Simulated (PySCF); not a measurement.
Gas-phase reaction: 2 trisilylamine ⇌ 2 N + 3 Si₂H₆

Computed with PySCF and rigid-rotor harmonic-oscillator thermochemistry at 1 bar. † marks an energy on the PBE0/def2-TZVP geometry and frequencies; other levels use their own. MP2 and CCSD(T) freeze the core. 6-31G* has spherical d functions here. Open shells (unrestricted): N (multiplicity 4); the rest are closed-shell singlets. B3LYP is the form with VWN-RPA correlation. MP2 isn't extrapolated to the basis-set limit; its ΔH°(298 K) is 1235.4 kJ in def2-SVP and 1357.2 kJ in def2-TZVPP. CCSD(T) isn't extrapolated to the basis-set limit. The harmonic model lacks anharmonicity and excited electronic states, which grow with temperature; levels with a mode under 35 cm⁻¹ are left out. Internal rotation in trisilylamine, Si₂H₆ is treated as a harmonic vibration of one conformer, which makes the entropy rough.

```json
[
 {"level": "B3LYP/6-31G*", "ΔE electronic, kJ": "1235", "ΔH°(298 K), kJ": "1198", "ΔS°(298 K), J/K": "390", "ΔG°(1600 K), kJ": "569"},
 {"level": "BLYP/def2-TZVP†", "ΔE electronic, kJ": "1311", "ΔH°(298 K), kJ": "1275", "ΔS°(298 K), J/K": "396", "ΔG°(1600 K), kJ": "635"},
 {"level": "CCSD(T)/def2-SVP†", "ΔE electronic, kJ": "1188", "ΔH°(298 K), kJ": "1152", "ΔS°(298 K), J/K": "396", "ΔG°(1600 K), kJ": "512"},
 {"level": "MP2/def2-TZVPP†", "ΔE electronic, kJ": "1393", "ΔH°(298 K), kJ": "1357", "ΔS°(298 K), J/K": "396", "ΔG°(1600 K), kJ": "718"},
 {"level": "PBE/def2-SVP", "ΔE electronic, kJ": "1313", "ΔH°(298 K), kJ": "1279", "ΔS°(298 K), J/K": "379", "ΔG°(1600 K), kJ": "669"}
]
```
ΔH° is lowest at CCSD(T)/def2-SVP† and highest at MP2/def2-TZVPP†. No reference value is set beside these.
